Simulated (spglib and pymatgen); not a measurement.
# YbPO4: a form to analyse

An unreduced description of a crystal follows.

```
CELL_PARAMETERS angstrom
     -2.00366     2.01690   -11.03277
     -5.95093    -4.34616     6.16891
     -4.40626     1.04288    -4.89181
ATOMIC_POSITIONS crystal
  O  0.92050 0.10319 0.85887
  O  0.02442 0.60319 0.35887
  O  0.98984 0.34319 0.16803
  O  0.75134 0.82861 0.42261
  O  0.35526 0.32861 0.92261
  O  0.55508 0.11777 0.10429
  O  0.88592 0.84319 0.66803
  O  0.15900 0.61777 0.60429
  P  0.08017 0.47319 0.26345
  P  0.83017 0.97319 0.76345
  Yb 0.58017 0.47319 0.26345
  Yb 0.33017 0.97319 0.76345
```

**Question.** Reduce this cell to its standard setting and name the space group.

**Answer.** Tetragonal, point group 4/m, Pearson symbol tI24; the primitive cell holds 12 atoms. Sites, in one of the equivalent choices of origin:

Space group I4₁/a, origin choice 1 (No. 88); a = 4.8952 Å, b = 4.8952 Å, c = 11.3932 Å, α = 90.00°, β = 90.00°, γ = 90.00°

```json
[
 {"atom": "Yb", "site": "4b", "symmetry": "-4..", "x": "0.0000", "y": "0.0000", "z": "0.5000"},
 {"atom": "P", "site": "4a", "symmetry": "-4..", "x": "0.0000", "y": "0.0000", "z": "0.0000"},
 {"atom": "O", "site": "16f", "symmetry": "1", "x": "0.2427", "y": "0.1127", "z": "0.0730"}
]
```

The structure is the DFT-relaxed one (GGA, GGA+U or r2SCAN) of Materials Project entry mp-12523. Worked out with spglib and pymatgen to 0.01 Å.
